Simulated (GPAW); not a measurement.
# Band edges of 8 1T halide and chalcohalide monolayers below the vacuum level

Where do the band edges of these layers lie against the vacuum, how would they line up in contact, and how far do functional and basis move them?

**Method.** GPAW 26.7.0 with PAW setups. Cells and atoms relaxed with plane waves and PBE; single points at that geometry with a dipole layer: plane waves (PBE, LDA) and dzp orbitals (PBE). IE and EA are the highest filled and lowest empty Kohn-Sham levels on the mesh below the vacuum level of the upper face; the step is the upper less the lower vacuum level.

What came out:

```
    layer  a (Å)    IE    EA  IE LDA  EA LDA  IE dzp   step
 1T-SrCl2  4.454  7.96  2.20    8.14    2.68    8.05   0.00
 1T-ZnBr2  3.797  7.09  3.59    7.30    4.00    7.05   0.00
 1T-SrClI  4.609  6.24  1.90    6.45    2.35    6.31  −0.75
 1T-CaClI  4.324  6.21  2.21    6.41    2.60    6.28  −0.50
  1T-GeI2  4.300  5.97  3.86    6.22    4.22    5.74   0.00
1T-SbTeCl  4.191  5.55  4.01    5.80    4.36    5.43  −1.21
  1T-MnI2  4.166  5.47  4.27    5.65    4.75    5.32  −0.01
 1T-SbTeI  4.316  5.24  4.06    5.49    4.39    5.08  −0.45
```

**Reading.** The ionisation energy runs from 7.96 eV (1T-SrCl2) to 5.24 eV (1T-SbTeI), and the gap on the mesh, IE − EA, from 1.18 eV (1T-SbTeI) to 5.76 eV (1T-SrCl2). LDA changes IE by +0.18 to +0.25 eV and the gap by −0.30 to −0.08 eV; the orbital basis changes IE by −0.23 to +0.09 eV. By Anderson's rule, 1T-SrCl2 beside 1T-MnI2 has a valence offset of 7.96 − 5.47 = 2.49 eV and a conduction offset of 2.20 − 4.27 = −2.07 eV, a straddling (type I) line-up. 1T-SrClI, 1T-CaClI, 1T-SbTeCl and 1T-SbTeI have unlike faces, so from the lower face the PBE values of IE and EA equal the listed ones less the step.

**Limits.** Energies are in eV, PBE unless marked. Semilocal gaps are too small, edges off the mesh are missed, and spin-orbit coupling is left out; stability of the layers wasn't tested. Anderson's rule ignores the charge that moves at a real contact. Layers with unlike faces were relaxed with their cell in a fully periodic cell without the dipole layer, so their atoms felt a small spurious field.

Wall times in the study that this comes from, which may hold more runs than are used here (GPAW, 3 atoms), on shared hosts:

| run | level | formula | k-mesh | cutoff | basis | hardware | runs | wall time |
| --- | --- | --- | --- | --- | --- | --- | --- | --- |
| relaxation | PBE | SrCl2 | 9×9 | 600 eV | – | 1 thread of Arm Neoverse V1 | 1 | 6.1 min |
| whole script | PBE | SrCl2 | 9×9 | various | various | 1 thread of Arm Neoverse V1 | 2 | 25 to 45 s each |
| whole script | LDA | SrCl2 | 9×9 | 400 eV | – | 1 thread of Arm Neoverse V1 | 1 | 24 s |
| relaxation | PBE | ZnBr2 | 12×12 | 600 eV | – | 1 thread of Intel Xeon Platinum 8375C at 2.90GHz (Ice Lake) | 1 | 5.2 min |
| whole script | PBE | ZnBr2 | 12×12 | various | various | 1 thread of Intel Xeon Platinum 8375C at 2.90GHz (Ice Lake) | 2 | 19 to 46 s each |
| whole script | LDA | ZnBr2 | 12×12 | 400 eV | – | 1 thread of Intel Xeon Platinum 8375C at 2.90GHz (Ice Lake) | 1 | 18 s |
| relaxation | PBE | SrICl | 9×9 | 600 eV | – | 1 thread of Intel Xeon Platinum 8488C (Sapphire Rapids) | 1 | 6.5 min |
| whole script | PBE | SrICl | 9×9 | various | various | 1 thread of Intel Xeon Platinum 8488C (Sapphire Rapids) | 2 | 22 to 72 s each |
| whole script | LDA | SrICl | 9×9 | 400 eV | – | 1 thread of Intel Xeon Platinum 8488C (Sapphire Rapids) | 1 | 20 s |
| relaxation | PBE | CaICl | 9×9 | 600 eV | – | 1 thread of Intel Xeon Platinum 8559C (Emerald Rapids) | 1 | 4.3 min |
| whole script | PBE | CaICl | 9×9 | various | various | 1 thread of Intel Xeon Platinum 8559C (Emerald Rapids) | 2 | 13 to 53 s each |
| whole script | LDA | CaICl | 9×9 | 400 eV | – | 1 thread of Intel Xeon Platinum 8559C (Emerald Rapids) | 1 | 13 s |
| relaxation | PBE | GeI2 | 9×9 | 600 eV | – | 1 thread of Intel Xeon Platinum 8581C at 2.10GHz (Emerald Rapids) | 1 | 5.7 min |
| whole script | PBE | GeI2 | 9×9 | various | various | 1 thread of Intel Xeon Platinum 8581C at 2.10GHz (Emerald Rapids) | 2 | 12 to 14 s each |
| whole script | LDA | GeI2 | 9×9 | 400 eV | – | 1 thread of Intel Xeon Platinum 8581C at 2.10GHz (Emerald Rapids) | 1 | 10 s |
| relaxation | PBE | SbTeCl | 9×9 | 600 eV | – | 1 thread of Intel Xeon Platinum 8259CL at 2.50GHz (Skylake/Cascade Lake) | 1 | 13 min |
| whole script | PBE | SbTeCl | 9×9 | various | various | 1 thread of Intel Xeon Platinum 8259CL at 2.50GHz (Skylake/Cascade Lake) | 2 | 30 to 39 s each |
| whole script | LDA | SbTeCl | 9×9 | 400 eV | – | 1 thread of Intel Xeon Platinum 8259CL at 2.50GHz (Skylake/Cascade Lake) | 1 | 29 s |
| relaxation | PBE, spin-polarised | MnI2 | 9×9 | 600 eV | – | 1 thread of Intel Xeon Platinum 8581C at 2.10GHz (Emerald Rapids) | 1 | 17 min |
| whole script | PBE, spin-polarised | MnI2 | 9×9 | various | various | 1 thread of Intel Xeon Platinum 8581C at 2.10GHz (Emerald Rapids) | 2 | 57 to 78 s each |
| whole script | LDA, spin-polarised | MnI2 | 9×9 | 400 eV | – | 1 thread of Intel Xeon Platinum 8581C at 2.10GHz (Emerald Rapids) | 1 | 54 s |
| relaxation | PBE | SbTeI | 9×9 | 600 eV | – | 1 thread of Intel Xeon at 2.60GHz (Ice Lake) | 1 | 7.4 min |
| whole script | PBE | SbTeI | 9×9 | various | various | 1 thread of Intel Xeon at 2.60GHz (Ice Lake) | 2 | 17 to 24 s each |
| whole script | LDA | SbTeI | 9×9 | 400 eV | – | 1 thread of Intel Xeon at 2.60GHz (Ice Lake) | 1 | 15 s |

[Logs are printed without paths, hosts, clocks, repeated set-up lines and the standing remarks that a program may print on its own settings, such as how far it seeks lower states.]
